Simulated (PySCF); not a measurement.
Gas-phase reaction: 3 GeH2F2 + Ge2H6 ⇌ 3 GeH4 + 2 GeF3

Method: PySCF energies plus ideal-gas RRHO corrections (1 bar). † marks an energy on the PBE0/def2-TZVP geometry and frequencies; other levels use their own. MP2 and CCSD(T) freeze the core. 6-31G* has spherical d functions here. Open shells (unrestricted): GeF3 (multiplicity 2); the rest are closed-shell singlets. B3LYP is the form with VWN-RPA correlation. Ge: all electrons, no relativistic terms. GeH2F2, GeF3: computed as isolated molecules; such fragments, hydroxides, amides, oligomers or adducts are transient or little studied in the gas. MP2 isn't extrapolated to the basis-set limit; its ΔH°(298 K) is 292.1 kJ in def2-SVP and 306.2 kJ in def2-TZVPP. CCSD(T) isn't extrapolated to the basis-set limit; its ΔH°(298 K) is 290.1 kJ in def2-SVP and 302.5 kJ in def2-TZVPP. The harmonic model lacks anharmonicity and excited electronic states, which grow with temperature; levels with a mode under 35 cm⁻¹ are left out. Internal rotation in Ge2H6 is treated as a harmonic vibration of one conformer, which makes the entropy rough.

ΔH° and ΔS° at 298 K: B3LYP/6-31G* 248 kJ, 121 J/K; BLYP/def2-TZVP† 236 kJ, 120 J/K; CCSD(T)/def2-SVP† 290 kJ, 120 J/K; HF/def2-TZVP† 237 kJ, 120 J/K; MP2/def2-SVP† 292 kJ, 120 J/K; MP2/def2-TZVPP† 306 kJ, 120 J/K.

With the heat capacities included, give log10 K (1 bar) at 500, 1400, 1600, 1800, 2000 K from B3LYP/6-31G*, BLYP/def2-TZVP†, CCSD(T)/def2-SVP†, HF/def2-TZVP†, MP2/def2-SVP†, MP2/def2-TZVPP†.


```
T (K)  B3LYP/6-31G*  BLYP/def2-TZVP†  CCSD(T)/def2-SVP†  HF/def2-TZVP†  MP2/def2-SVP†  MP2/def2-TZVPP†
-----  ------------  ---------------  -----------------  -------------  -------------  ---------------
500           -19.6            -18.4              -24.1          -18.5          -24.3            -25.8
1400           -3.3             -3.0               -5.0           -3.0           -5.1             -5.6
1600           -2.2             -1.9               -3.7           -2.0           -3.8             -4.2
1800           -1.4             -1.2               -2.7           -1.2           -2.8             -3.2
2000           -0.7             -0.5               -2.0           -0.6           -2.0             -2.4
```
